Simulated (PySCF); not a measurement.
Gas-phase reaction: SnF₃ + H + SnH₃F → 2 SnH₂F₂

Method: PySCF energies plus ideal-gas RRHO corrections (1 bar). † marks an energy on the PBE0/def2-TZVP geometry and frequencies; other levels use their own. Open shells (unrestricted): SnF₃ (multiplicity 2), H (multiplicity 2); the rest are closed-shell singlets. B3LYP is the form with VWN-RPA correlation. Sn: scalar-relativistic def2 core potential, no spin-orbit coupling. SnF₃, SnH₃F, SnH₂F₂: computed as isolated molecules; such fragments, hydroxides, amides, oligomers or adducts are transient or little studied in the gas.

| level | ΔH°(298 K), kJ |
|---|---|
| B3LYP/def2-TZVP† | (withheld) |
| BLYP/def2-TZVP† | -286 |
| HF/def2-TZVP† | -249 |
| PBE/def2-TZVP† | (withheld) |
| PBE0/def2-TZVP | (withheld) |
| ωB97M-V/def2-TZVP† | -314 |

### Question
Some entries are withheld; supply them.

### Answer

- B3LYP/def2-TZVP†, ΔH°(298 K), kJ: -303
- PBE/def2-TZVP†, ΔH°(298 K), kJ: -286
- PBE0/def2-TZVP, ΔH°(298 K), kJ: -300
